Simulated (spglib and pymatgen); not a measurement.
TiAl3 structure problem

```cif
data_Al3Ti
_chemical_formula_sum 'Ti1 Al3'
_space_group_name_H-M_alt 'Pm-3m'
_space_group_IT_number 221
_space_group_name_Hall '-P 4 2 3'
_cell_length_a 3.95567
_cell_length_b 3.95567
_cell_length_c 3.95567
_cell_angle_alpha 90.000
_cell_angle_beta 90.000
_cell_angle_gamma 90.000
loop_
_atom_site_label
_atom_site_type_symbol
_atom_site_symmetry_multiplicity
_atom_site_Wyckoff_symbol
_atom_site_fract_x
_atom_site_fract_y
_atom_site_fract_z
_atom_site_occupancy
Ti1 Ti 1 a 0.00000 0.00000 0.00000 1
Al1 Al 3 c 0.00000 0.50000 0.50000 1
```

Q: List the strongest reflections for Cu Kα radiation (λ = 1.54184 Å).

A: Simulated powder pattern, Cu Kα, λ = 1.54184 Å (kinematic, ideal powder, no thermal factors, no anomalous dispersion; the 30 strongest lines at most, above 1 %, up to 2θ = 90°):

| 2θ (°) | I/Imax (%) | hkl |
|---|---|---|
| 22.48 | 8.8 | (100) |
| 32.00 | 6.9 | (110) |
| 39.46 | 100 | (111) |
| 45.88 | 48 | (200) |
| 51.67 | 2.9 | (210) |
| 57.03 | 2.0 | (211) |
| 66.90 | 29 | (220) |
| 71.56 | 1.0 | (221)+(300) |
| 80.54 | 33 | (311) |
| 84.93 | 9.7 | (222) |

The structure is the DFT-relaxed one (GGA, GGA+U or r2SCAN) of Materials Project entry mp-998981. Analysis: spglib and pymatgen, 0.01 Å.
